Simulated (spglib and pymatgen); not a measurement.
## ZrTi₂Ni₉: a form to analyse

```cif
data_Ni27Ti6Zr3
_chemical_formula_sum 'Zr3 Ti6 Ni27'
_space_group_name_H-M_alt 'R3m :H'
_space_group_IT_number 160
_space_group_name_Hall 'R 3 -2"'
_cell_length_a 5.18902
_cell_length_b 5.18902
_cell_length_c 18.93483
_cell_angle_alpha 90.000
_cell_angle_beta 90.000
_cell_angle_gamma 120.000
loop_
_atom_site_label
_atom_site_type_symbol
_atom_site_symmetry_multiplicity
_atom_site_Wyckoff_symbol
_atom_site_fract_x
_atom_site_fract_y
_atom_site_fract_z
_atom_site_occupancy
Zr1 Zr 3 a 0.00000 0.00000 0.21917 1
Ti1 Ti 3 a 0.00000 0.00000 0.78285 1
Ti2 Ti 3 a 0.00000 0.00000 0.99971 1
Ni1 Ni 9 b 0.50403 0.00806 0.00189 1
Ni2 Ni 9 b 0.17437 0.34874 0.10788 1
Ni3 Ni 9 b 0.01332 0.50666 0.22298 1
```

List the strongest reflections for Ag Kα radiation (λ = 0.560885 Å).

Simulated powder pattern, Ag Kα, λ = 0.560885 Å (kinematic, ideal powder, no thermal factors, no anomalous dispersion; the 30 strongest lines at most, above 1 %, up to 2θ = 30°):

```tsv
2θ (°)	I/Imax (%)	hkl
5.09	1.2	(0003)
7.35	4.0	(1 0 -1 1)
9.87	1.3	(1 0 -1 4)
10.20	1.2	(0006)
13.42	2.3	(1 1 -2 3)
14.44	35	(0 2 -2 1)
14.74	19	(2 0 -2 2)
15.32	51	(0009)
15.39	2.1	(0 1 -1 8)
15.88	100	(0 2 -2 4)
16.69	84	(2 0 -2 5)
18.68	9.1	(0 2 -2 7)
19.08	1.3	(2 1 -3 1)
19.82	15	(2 0 -2 8)
22.19	1.3	(0 3 -3 3)+(3 0 -3 3)
22.34	8.6	(0 2 -2 10)
23.69	4.9	(2 0 -2 11)
24.01	1.1	(1 1 -2 12)
24.97	33	(2 2 -4 0)
26.53	19	(0 2 -2 13)
28.01	14	(2 0 -2 14)
28.96	3.7	(4 0 -4 1)
29.12	2.1	(0 4 -4 2)
29.43	36	(2 2 -4 9)
29.73	12	(4 0 -4 4)
```

Coordinates from mp-1215266 of the Materials Project (computed, not measured). By spglib and pymatgen, symprec 0.01 Å.
